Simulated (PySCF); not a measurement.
Gas-phase reaction: Ti(NH₂)₄ + 4 O = Ti(OH)₄ + 2 NH₂ + N₂

Energies from PySCF (xtb for GFN2), thermal terms from the rigid-rotor harmonic-oscillator model, ideal gas at 1 bar. † marks an energy on the PBE0/def2-TZVP geometry and frequencies; other levels use their own. 6-31G* has spherical d functions here. Open shells (unrestricted): O (multiplicity 3, electronic degeneracy 9), NH₂ (multiplicity 2); the rest are closed-shell singlets. GFN2 has no spin-polarisation term. Spin-orbit splitting is ignored; it lowers the true energy and changes the entropy of O. Ti(NH₂)₄, Ti(OH)₄: computed as isolated molecules; such fragments, hydroxides, amides, oligomers or adducts are transient or little studied in the gas. The harmonic model lacks anharmonicity and excited electronic states, which grow with temperature; levels with a mode under 35 cm⁻¹ are left out. Warning, point group unlike the PBE0 one: Ti(NH₂)₄ (GFN2-xTB).

| level | ΔE electronic, kJ | ΔH°(298 K), kJ | ΔS°(298 K), J/K | ΔG°(1200 K), kJ |
|---|---|---|---|---|
| BLYP/def2-TZVP† | -1675 | -1684 | -87 | -1563 |
| GFN2-xTB | -2672 | -2675 | -113 | -2522 |
| HF/6-31G* | -906 | -916 | -70 | -819 |
| PBE/def2-SVP | -1696 | -1705 | -96 | -1571 |
| PBE0/def2-TZVP | -1562 | -1571 | -87 | -1450 |
| LDA/def2-TZVP† | -1892 | -1901 | -87 | -1780 |
| ωB97M-V/def2-TZVP† | -1598 | -1607 | -87 | -1487 |
| ωB97X-V/def2-TZVP† | -1597 | -1606 | -87 | -1485 |
ΔH° is lowest at GFN2-xTB and highest at HF/6-31G*. No reference value is set beside these.
